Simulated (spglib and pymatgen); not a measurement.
Simulated powder pattern, Co Kα, λ = 1.79026 Å (kinematic, ideal powder, no thermal factors, no anomalous dispersion; the 14 strongest lines at most, above 1 %, up to 2θ = 90°):

| 2θ (°) | I/Imax (%) |
|---|---|
| 30.39 | 6.1 |
| 31.45 | 8.0 |
| 33.81 | 6.2 |
| 39.35 | 2.8 |
| 39.68 | 2.2 |
| 46.39 | 18 |
| 47.10 | 16 |
| 49.99 | 37 |
| 53.10 | 100 |
| 53.74 | 38 |
| 70.57 | 10 |
| 71.12 | 9.4 |
| 85.51 | 7.9 |
| 87.07 | 14 |

Question: Which structure gives this pattern?
(A) SnSbPt, P2/m (No. 10), a = 5.3983 Å, b = 3.9470 Å, c = 6.6726 Å, α = γ = 90.00°, β = 91.75°
(B) Ni6SnSb, Pmm2 (No. 25), a = 4.2367 Å, b = 5.2744 Å, c = 4.4807 Å, α = β = γ = 90.00°
(C) NbSnSb, Fmmm (No. 69), a = 5.7378 Å, b = 9.4926 Å, c = 9.8790 Å, α = β = γ = 90.00°
(D) Zr3(Sn2Sb)2, C2 (No. 5), a = 5.5627 Å, b = 9.6328 Å, c = 7.6505 Å, α = γ = 90.00°, β = 90.29°

Answer: B, Ni6SnSb, Pmm2 (No. 25), a = 4.2367 Å, b = 5.2744 Å, c = 4.4807 Å, α = β = γ = 90.00°

Other candidates: SnSbPt, DFT-relaxed, Materials Project mp-1218928; Zr3(Sn2Sb)2, DFT-relaxed, Materials Project mp-1215570; NbSnSb, DFT-relaxed, Materials Project mp-1220345.

Structure: Materials Project mp-1219799, relaxed with DFT. Worked out with spglib and pymatgen to 0.01 Å.
